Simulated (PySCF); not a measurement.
Gas-phase reaction: TiO2 + 2 H2O2 → Ti(OH)4 + 2 O

Computed with PySCF (xtb for GFN2) and rigid-rotor harmonic-oscillator thermochemistry at 1 bar. S°(298 K) at PBE0/def2-TZVP differs from the NASA 1993 table for H2O2 (-8 J/mol/K); whether the harmonic model or the table's entry is off was not settled. † marks an energy on the PBE0/def2-TZVP geometry and frequencies; other levels use their own. Open shells (unrestricted): O (multiplicity 3, electronic degeneracy 9); the rest are closed-shell singlets. GFN2 has no spin-polarisation term. Spin-orbit splitting is ignored; it lowers the true energy and changes the entropy of O. B3LYP is the form with VWN-RPA correlation. No R ln 2 is added for the mirror-image form of H2O2. Ti(OH)4: computed as isolated molecules; such fragments, hydroxides, amides, oligomers or adducts are transient or little studied in the gas. The harmonic model lacks anharmonicity and excited electronic states, which grow with temperature; levels with a mode under 35 cm⁻¹ are left out. Internal rotation in H2O2 is treated as a harmonic vibration of one conformer, which makes the entropy rough. Warning, point group unlike the PBE0 one: H2O2 (GFN2-xTB).

```json
[
 {"level": "B3LYP/def2-TZVP†", "ΔE electronic, kJ": "-206", "ΔH°(298 K), kJ": "-221", "ΔS°(298 K), J/K": "-21", "ΔG°(1200 K), kJ": "-231"},
 {"level": "BLYP/def2-TZVP†", "ΔE electronic, kJ": "-114", "ΔH°(298 K), kJ": "-129", "ΔS°(298 K), J/K": "-21", "ΔG°(1200 K), kJ": "-140"},
 {"level": "GFN2-xTB", "ΔE electronic, kJ": "431", "ΔH°(298 K), kJ": "416", "ΔS°(298 K), J/K": "-2", "ΔG°(1200 K), kJ": "380"},
 {"level": "PBE0/def2-TZVP", "ΔE electronic, kJ": "-211", "ΔH°(298 K), kJ": "-226", "ΔS°(298 K), J/K": "-21", "ΔG°(1200 K), kJ": "-237"},
 {"level": "ωB97X-V/def2-TZVP†", "ΔE electronic, kJ": "-210", "ΔH°(298 K), kJ": "-225", "ΔS°(298 K), J/K": "-21", "ΔG°(1200 K), kJ": "-236"}
]
```
ΔH° is lowest at PBE0/def2-TZVP and highest at GFN2-xTB. No reference value is set beside these.
